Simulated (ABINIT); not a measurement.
## Refining one setting for Ag2O (Pn-3m, 6 atoms in the cell)

```yaml
crystal:
  lattice:
    - [4.75399, 0.00000, 0.00000]
    - [0.00000, 4.75399, 0.00000]
    - [0.00000, 0.00000, 4.75399]
  atoms:
    - { symbol: Ag, position: [0.25000, 0.25000, 0.75000] }
    - { symbol: Ag, position: [0.25000, 0.75000, 0.25000] }
    - { symbol: Ag, position: [0.75000, 0.75000, 0.75000] }
    - { symbol: Ag, position: [0.75000, 0.25000, 0.25000] }
    - { symbol: O, position: [0.00000, 0.00000, 0.00000] }
    - { symbol: O, position: [0.50000, 0.50000, 0.50000] }
```

Method of the run: PBE, PAW (JTH v2.0 PBE PAW) (plane waves; ABINIT).

The starting cell comes from a database of computed structures (which also holds hypothetical and non-ambient phases and stackings), without a prior relaxation at this level. The run gives no clean gap (levels at the Fermi energy touch, overlap or are partly filled at this smearing), which alone does not show that the compound is a metal.

Held fixed: pseudos = [Ag.GGA_PBE-JTH.xml, O.GGA_PBE-JTH.xml]; pawxcdev = 0; ixc = 11; occopt = 6; tsmear = 0.05 eV; ngkpt = 5 5 5; nshiftk = 1; shiftk = 0 0 0; potentials = JTH v2.0 PBE PAW; nband = 36; kptopt = 1; nstep = 50; tolvrs = 1e-11. Moved along with it: pawecutdg.

ΔF is the free energy per atom less that of the last row (82 Ry).

The series runs over ecut = 18.8 Ry; 24 Ry; 28 Ry; 32 Ry; 38 Ry; 42 Ry; 48 Ry; 54 Ry; 62 Ry; 70 Ry; 82 Ry.

### Question
From which setting on does the energy stay within 5 meV/atom of the last one?

### Answer
From ecut = 62 Ry on; the one before it is off by 8.7 meV/atom.

```json
[
 {"ecut": "18.8 Ry", "ΔF (meV/atom)": "2044.2", "pressure (GPa)": "-66.78", "plane waves": "1006", "iterations": "15"},
 {"ecut": "24 Ry", "ΔF (meV/atom)": "456.7", "pressure (GPa)": "-14.36", "plane waves": "1456", "iterations": "14"},
 {"ecut": "28 Ry", "ΔF (meV/atom)": "151.8", "pressure (GPa)": "-3.91", "plane waves": "1825", "iterations": "15"},
 {"ecut": "32 Ry", "ΔF (meV/atom)": "50.7", "pressure (GPa)": "0.52", "plane waves": "2241", "iterations": "15"},
 {"ecut": "38 Ry", "ΔF (meV/atom)": "18.5", "pressure (GPa)": "2.86", "plane waves": "2899", "iterations": "16"},
 {"ecut": "42 Ry", "ΔF (meV/atom)": "16.4", "pressure (GPa)": "2.99", "plane waves": "3353", "iterations": "15"},
 {"ecut": "48 Ry", "ΔF (meV/atom)": "12.8", "pressure (GPa)": "2.86", "plane waves": "4095", "iterations": "15"},
 {"ecut": "54 Ry", "ΔF (meV/atom)": "8.7", "pressure (GPa)": "2.86", "plane waves": "4871", "iterations": "16"},
 {"ecut": "62 Ry", "ΔF (meV/atom)": "4.5", "pressure (GPa)": "2.88", "plane waves": "5996", "iterations": "15"},
 {"ecut": "70 Ry", "ΔF (meV/atom)": "1.29", "pressure (GPa)": "2.93", "plane waves": "7190", "iterations": "15"},
 {"ecut": "82 Ry", "ΔF (meV/atom)": "0.00", "pressure (GPa)": "3.05", "plane waves": "9126", "iterations": "15"}
]
```
